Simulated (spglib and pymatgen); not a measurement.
Total pair distribution g(r) of the ideal crystal, all pairs weighted alike, broadened by a Gaussian of σ = 0.08 Å:

(r (Å), g(r)): (0.6, 0.00); (0.7, 0.01); (0.8, 0.38); (0.9, 3.28); (1.0, 6.06); (1.1, 2.40); (1.2, 0.20); (1.3, 0.00); (1.4, 0.02); (1.5, 0.27); (1.6, 1.03); (1.7, 0.81); (1.8, 0.16); (1.9, 0.46); (2.0, 1.84); (2.1, 1.68); (2.2, 0.36); (2.3, 0.25); (2.4, 0.72); (2.5, 0.51); (2.6, 0.32); (2.7, 0.83); (2.8, 0.93); (2.9, 1.35); (3.0, 2.30); (3.1, 1.88); (3.2, 0.90); (3.3, 1.12); (3.4, 1.83); (3.5, 1.33); (3.6, 0.98); (3.7, 1.06); (3.8, 0.64); (3.9, 0.44); (4.0, 1.29); (4.1, 1.86); (4.2, 1.12); (4.3, 0.49); (4.4, 0.79); (4.5, 0.79); (4.6, 0.71); (4.7, 1.33); (4.8, 1.36); (4.9, 1.03); (5.0, 0.79); (5.1, 0.74); (5.2, 0.77); (5.3, 0.56); (5.4, 0.69); (5.5, 0.96); (5.6, 1.19); (5.7, 1.31); (5.8, 0.86); (5.9, 0.42); (6.0, 0.36)

**Question.** Pick the candidate that matches the pair distribution.
A. Cs2MnV2(ClO3)2, Cmm2 (No. 35), a = 5.6721 Å, b = 17.9957 Å, c = 5.8164 Å, α = β = γ = 90.00°
B. CsMn2V2ClO7, Pma2 (No. 28), a = 15.1932 Å, b = 5.6517 Å, c = 5.4100 Å, α = β = γ = 90.00°
C. Cs3VH8(Cl3O2)2, Immm (No. 71), a = 6.1168 Å, b = 8.4557 Å, c = 17.8838 Å, α = β = γ = 90.00°

**Answer.** C, Cs3VH8(Cl3O2)2, Immm (No. 71), a = 6.1168 Å, b = 8.4557 Å, c = 17.8838 Å, α = β = γ = 90.00°

Other candidates: Cs2MnV2(ClO3)2, DFT-relaxed, Materials Project mp-573229; CsMn2V2ClO7, DFT-relaxed, Materials Project mp-561100.

The structure is the DFT-relaxed one (GGA, GGA+U or r2SCAN) of Materials Project entry mp-644672. By spglib and pymatgen, symprec 0.01 Å.
